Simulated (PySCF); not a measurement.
Gas-phase reaction: 4 Au + C4H8 (cyclic) = 4 AuH + 4 CH

Energies from PySCF, thermal terms from the rigid-rotor harmonic-oscillator model, ideal gas at 1 bar. † marks an energy on the PBE0/def2-TZVP geometry and frequencies; other levels use their own. Open shells (unrestricted): Au (multiplicity 2), CH (multiplicity 2, electronic degeneracy 4); the rest are closed-shell singlets. Spin-orbit splitting is ignored; it lowers the true energy and changes the entropy of CH. B3LYP is the form with VWN-RPA correlation. Au: scalar-relativistic def2 core potential, no spin-orbit coupling. The harmonic model lacks anharmonicity and excited electronic states, which grow with temperature; levels with a mode under 35 cm⁻¹ are left out. Warning, spin contamination: CH (B3LYP/def2-TZVP†, BLYP/def2-TZVP†, PBE/def2-SVP, PBE/def2-TZVP†, PBE0/def2-QZVP†, PBE0/def2-TZVP, r2SCAN/def2-TZVP†).

| level | ΔE electronic, kJ | ΔH°(298 K), kJ | ΔS°(298 K), J/K | ΔG°(1400 K), kJ |
|---|---|---|---|---|
| B3LYP/def2-TZVP† | 2183 | 2045 | 591 | 1187 |
| BLYP/def2-TZVP† | 2095 | 1957 | 591 | 1099 |
| PBE/def2-SVP | 2311 | 2180 | 590 | 1327 |
| PBE/def2-TZVP† | 2253 | 2115 | 591 | 1257 |
| PBE0/def2-QZVP† | 2291 | 2153 | 591 | 1295 |
| PBE0/def2-TZVP | 2312 | 2174 | 591 | 1316 |
| r2SCAN/def2-TZVP† | 2182 | 2044 | 591 | 1186 |
ΔH° is lowest at BLYP/def2-TZVP† and highest at PBE/def2-SVP. No reference value is set beside these.
